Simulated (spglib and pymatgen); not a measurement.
## Lu5Ir3 in P6₃/mcm

Space group P6₃/mcm (No. 193); a = b = 8.166 Å, c = 6.083 Å, α = β = 90.00°, γ = 120.00°

| atom | site | symmetry | x | y | z |
|---|---|---|---|---|---|
| Lu | 4d | 3.2 | 0.3333 | 0.6667 | 0.0000 |
| Lu | 6g | m2m | 0.2583 | 0.2583 | 0.2500 |
| Ir | 6g | m2m | 0.6092 | 0.6092 | 0.2500 |

In the conventional cell, repeated periodically, the Ir atom at (0.6092, 0.6092, 0.2500) of the first cell is removed; no atom relaxes.

Problem. Which space group has the crystal after this change?

Solution. Orthorhombic, point group mm2 (order 4, from 24), Pearson symbol oS30. Geometry alone; nothing is said of energy. Sites in one of the equivalent settings:

Space group Amm2 (No. 38); a = 6.0826 Å, b = 14.1436 Å, c = 8.1658 Å, α = 90.00°, β = 90.00°, γ = 90.00°

```
atom  site  symmetry       x       y       z
----  ----  --------  ------  ------  ------
Lu      8f         1  0.2500  0.3333  0.0000
Lu      2b       mm2  0.5000  0.5000  0.2417
Lu      2a       mm2  0.0000  0.0000  0.2583
Lu      4d       m..  0.0000  0.3709  0.3709
Lu      4e       m..  0.5000  0.1291  0.1291
Ir      2b       mm2  0.5000  0.5000  0.8908
Ir      4d       m..  0.0000  0.1954  0.1954
Ir      4e       m..  0.5000  0.3046  0.3046
```

The structure is the DFT-relaxed one (GGA, GGA+U or r2SCAN) of Materials Project entry mp-1105600. By spglib and pymatgen, symprec 0.01 Å.
